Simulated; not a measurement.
Unnamed-code run on C (P-1, 2 atoms in the cell): self-consistent single point

Level of theory: PBE (plane waves, PAW; the unnamed code).

Input:

Input for the unnamed code:
```yaml
crystal:
  lattice:
    - [-1.915135, 1.915135, 1.044921]
    - [1.915135, -1.915135, 1.044921]
    - [1.915135, 1.915135, -1.044921]
  atoms:
    - { symbol: C, position: [0.767511, 0.277052, 0.501555] }
    - { symbol: C, position: [-0.017511, -0.027052, -0.001555] }
basis:
  ecutwfc: 420.0
kpoints:
  mp_grid: { grid: [14, 14, 10] }
hamiltonian:
  xc: pbe
  pseudopotentials: { kind: paw }
scf:
  occupations: { method: gaussian, width: 0.1 }
output:
  forces: true
  eigenvalues: true
  stress: true
```

The program printed (abridged):

```
WARN dft: RAYON_NUM_THREADS=1 ignored (pool sized by the plan → 1); use --threads N
Pseudopotentials: kind: paw
Pseudopotential: C, paw, valence charge 4
Crystal: 2 atoms, lattice volume = 15.330 Å³
Basis set: ecut = 420 eV, 311 PW (Γ), exchange–correlation on 40×40×40 points (8 copies of the dense FFT grid, shifted against one another)
Bands: 8, of which v1, the nominal top of the filled ones, is band 4 counted from 1 (3 counted from 0)
Symmetry: 2 space group operations
Space group: P-1 (ITA 2), of the structure as read, at distance tolerance 2.5e-5 Å
k-points: 984 of 1960
Initial density: superposition of atomic densities (neutral atoms: chi_scale 0, normalization atom), corrected by the library's trained network
Initial wavefunctions: pseudopotential atomic-orbital guess
Eigensolver: davidson
Functional: x = pbe(κ = 0.804, μ = 0.2195149727645171), c = pbe(β = 0.06672455060314922)
SCF iter   1: F=—  HF=-494.940775 eV  |F-HF|=—  |Δ(HF+E_count)|=         —  Δρ=3.40e-3  dr2=5.37e-4  ethr=1.77e-3  ⟨swp⟩=4.5  Hψ=50861  notcnv=0
all-band conjugate gradients solve this SCF's bands
preconditioner: auto → none
SCF iter   2: F=—  HF=-494.940544 eV  |F-HF|=—  |Δ(HF+E_count)|=   2.31e-4  Δρ=1.93e-3  dr2=1.86e-4  ethr=6.71e-6  ⟨swp⟩=1.3  Hψ=16119  notcnv=0
SCF iter   3: F=—  HF=-494.940693 eV  |F-HF|=—  |Δ(HF+E_count)|=   1.49e-4  Δρ=2.06e-4  dr2=4.78e-6  ethr=2.32e-6  ⟨swp⟩=2.0  Hψ=11643  notcnv=0
SCF iter   4: F=—  HF=-494.940690 eV  |F-HF|=—  |Δ(HF+E_count)|=   2.95e-6  Δρ=7.47e-5  dr2=4.63e-7  ethr=5.98e-8  ⟨swp⟩=2.0  Hψ=10169  notcnv=0
iter 5 did not close the SCF: its close was put off for the readings that it lacked (scf_convergence_deferred on its scf_iter line)
SCF iter   5: F=-494.940690 eV  HF=-494.940690 eV  |F-HF|=6.30e-9  |Δ(HF+E_count)|=   1.33e-7  Δρ=1.73e-5  dr2=2.16e-8  ethr=5.78e-9  ⟨swp⟩=2.9  Hψ=11842  notcnv=0
SCF iter   6: F=-494.940690 eV  HF=-494.940690 eV  |F-HF|=1.47e-9  |Δ(HF+E_count)|=   2.81e-9  Δρ=4.92e-6  dr2=2.57e-9  ethr=2.71e-10  ⟨swp⟩=1.7  Hψ=25356  notcnv=0
SCF 1 converged in 6 iterations: F = -494.940690 eV  dr2 = 2.57e-9
SCF converged after 6 iterations
Free energy (F): -494.940690 eV
Harris-Foulkes:  -494.940690 eV  (|F-HF|=1.47e-9)
Internal energy: -494.937423 eV  (E = F + TS)
E sigma→0 (E₀):  -494.939056 eV
Entropy (-TS):   -0.003267 eV (-1.634 meV/atom)
Fermi energy:    9.137400 eV
--- Per-component energies (eV) ---
  E_band       = 18.221881
  E_kinetic    = 155.142727
  E_local      = -98.795860  (includes V_loc(G=0)·N_el)
  E_nonlocal   = 53.663351
  E_hartree    = 14.675563
  E_xc         = -90.624326
  E_vxc        = -111.974511  (∫ρ·V_xc dr)
  E_paw        = -195.139580  (= ΣΔE_a)
  E_vpaw       = -9.164690  (= ΣTr[D̂ρ^β])
  E_aug_tail   = 0.000006  (compensation charges beyond the density's cutoff)
  E_ewald      = -333.859303
  E_smearing   = -0.003267  (= −TS)
  E_closure    = 0.000000  (closes the sum)
  Σ components = -494.940690   (vs F -494.940690, Δ=0.00e0)
--- Forces (eV/Å), atoms counted from 1 ---
  atom   1  C      0.39131525    -0.30098921    -0.32169192
  atom   2  C     -0.39131525     0.30098921     0.32169192
  max |Σ_I F_I| component: 0.00e0 eV/Å
--- Stress (GPa, compression-positive) ---
      -67.989105      -0.798339      -4.679068
       -0.798339     -56.706827      -3.566392
       -4.679067      -3.566391     -31.767561
  P = ⅓ Tr σ = -52.1545 GPa (-521.545 kbar)
  The stress holds the Pulay correction. Without it, at fixed plane waves, as pw.x and ABINIT print it: P = -52.6213 GPa
--- Band table (eV; the first three rows and the last of 984) ---
  k-point 0: bands = ["-8.6720", "5.4155", "5.6636", "6.1793", "16.1223", "16.5177", "16.5454", "16.8220"]
  k-point 1: bands = ["-8.5030", "3.6922", "5.7249", "7.6649", "15.5725", "16.2587", "16.6223", "16.8689"]
  k-point 2: bands = ["-7.9973", "1.4499", "6.2137", "9.0392", "14.3433", "15.6443", "16.5074", "16.8679"]
  k-point 983: bands = ["-1.4025", "-1.2907", "0.7654", "0.8338", "15.0886", "16.3293", "18.5684", "19.0033"]
```

The run converged in 6 iterations.

The starting cell was generated: these elements placed on a structure prototype, without a prior relaxation; it need not be a known phase or ordering of this composition. Its atoms were displaced at random. With a pressure of about -52 GPa the cell is away from its equilibrium volume at this level. The unnamed code's pressure includes its estimate of the finite-basis (Pulay) stress.
